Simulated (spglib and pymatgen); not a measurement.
Space group Fd-3m, origin choice 1 (No. 227); a = b = c = 10.865 Å, α = β = γ = 90.00°

```
atom  site  symmetry       x       y       z
----  ----  --------  ------  ------  ------
Co     32e       .3m  0.3326  0.3326  0.3326
Co     16c      .-3m  0.1250  0.1250  0.1250
Mo     48f      2.mm  0.0000  0.0000  0.3019
C       8b      -43m  0.5000  0.5000  0.5000
```

Problem. Describe the stacking of atomic layers parallel to (001) and the surface mesh of an ideal cut.

Solution. Surface mesh 7.682 Å × 7.682 Å, angle 90.0°, area 59.02 Å². The stacking repeats (up to a lateral shift) every 5.432 Å. Layers (atoms within 0.1 Å grouped), per mesh:

| layer | height (Å) | atoms | gap to next (Å) |
|---|---|---|---|
| 1 | 0.00 | Mo | 0.33 |
| 2 | 0.33 | Co2 | 0.46 |
| 3 | 0.79 | Co2 | 0.46 |
| 4 | 1.25 | Co2 | 0.33 |
| 5 | 1.59 | Mo | 0.56 |
| 6 | 2.15 | C Mo4 | 0.56 |
| 7 | 2.72 | Mo | 0.33 |
| 8 | 3.05 | Co2 | 0.46 |
| 9 | 3.51 | Co2 | 0.46 |
| 10 | 3.97 | Co2 | 0.33 |
| 11 | 4.31 | Mo | 0.56 |
| 12 | 4.87 | C Mo4 | 0.56 |

Structure: Materials Project mp-1193869, relaxed with DFT. Analysis: spglib and pymatgen, 0.01 Å.
